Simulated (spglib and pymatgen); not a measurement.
Space group I4/mcm (No. 140); a = 8.725 Å, b = 8.725 Å, c = 13.124 Å, α = 90.00°, β = 90.00°, γ = 90.00°

```csv
atom,site,symmetry,x,y,z
Tl,16l,..m,0.1471,0.3529,0.1440
Tl,4c,4/m..,0.0000,0.0000,0.0000
Se,8h,m.2m,0.3417,0.1583,0.0000
Br,4a,422,0.0000,0.0000,0.2500
```

Q: Expand the sites to the full conventional cell.

A: 32 atoms, in fractional coordinates:

```json
[
 {"atom": "Tl", "x": "0.1471", "y": "0.3529", "z": "0.1440"},
 {"atom": "Tl", "x": "0.1471", "y": "0.3529", "z": "0.8560"},
 {"atom": "Tl", "x": "0.1471", "y": "0.6471", "z": "0.3560"},
 {"atom": "Tl", "x": "0.1471", "y": "0.6471", "z": "0.6440"},
 {"atom": "Tl", "x": "0.3529", "y": "0.1471", "z": "0.3560"},
 {"atom": "Tl", "x": "0.3529", "y": "0.1471", "z": "0.6440"},
 {"atom": "Tl", "x": "0.3529", "y": "0.8529", "z": "0.1440"},
 {"atom": "Tl", "x": "0.3529", "y": "0.8529", "z": "0.8560"},
 {"atom": "Tl", "x": "0.6471", "y": "0.1471", "z": "0.1440"},
 {"atom": "Tl", "x": "0.6471", "y": "0.1471", "z": "0.8560"},
 {"atom": "Tl", "x": "0.6471", "y": "0.8529", "z": "0.3560"},
 {"atom": "Tl", "x": "0.6471", "y": "0.8529", "z": "0.6440"},
 {"atom": "Tl", "x": "0.8529", "y": "0.3529", "z": "0.3560"},
 {"atom": "Tl", "x": "0.8529", "y": "0.3529", "z": "0.6440"},
 {"atom": "Tl", "x": "0.8529", "y": "0.6471", "z": "0.1440"},
 {"atom": "Tl", "x": "0.8529", "y": "0.6471", "z": "0.8560"},
 {"atom": "Tl", "x": "0.0000", "y": "0.0000", "z": "0.0000"},
 {"atom": "Tl", "x": "0.0000", "y": "0.0000", "z": "0.5000"},
 {"atom": "Tl", "x": "0.5000", "y": "0.5000", "z": "0.0000"},
 {"atom": "Tl", "x": "0.5000", "y": "0.5000", "z": "0.5000"},
 {"atom": "Se", "x": "0.1583", "y": "0.3417", "z": "0.5000"},
 {"atom": "Se", "x": "0.1583", "y": "0.6583", "z": "0.0000"},
 {"atom": "Se", "x": "0.3417", "y": "0.1583", "z": "0.0000"},
 {"atom": "Se", "x": "0.3417", "y": "0.8417", "z": "0.5000"},
 {"atom": "Se", "x": "0.6583", "y": "0.1583", "z": "0.5000"},
 {"atom": "Se", "x": "0.6583", "y": "0.8417", "z": "0.0000"},
 {"atom": "Se", "x": "0.8417", "y": "0.3417", "z": "0.0000"},
 {"atom": "Se", "x": "0.8417", "y": "0.6583", "z": "0.5000"},
 {"atom": "Br", "x": "0.0000", "y": "0.0000", "z": "0.2500"},
 {"atom": "Br", "x": "0.0000", "y": "0.0000", "z": "0.7500"},
 {"atom": "Br", "x": "0.5000", "y": "0.5000", "z": "0.2500"},
 {"atom": "Br", "x": "0.5000", "y": "0.5000", "z": "0.7500"}
]
```

Structure: Materials Project mp-28921, relaxed with DFT. Analysis: spglib and pymatgen, 0.01 Å.
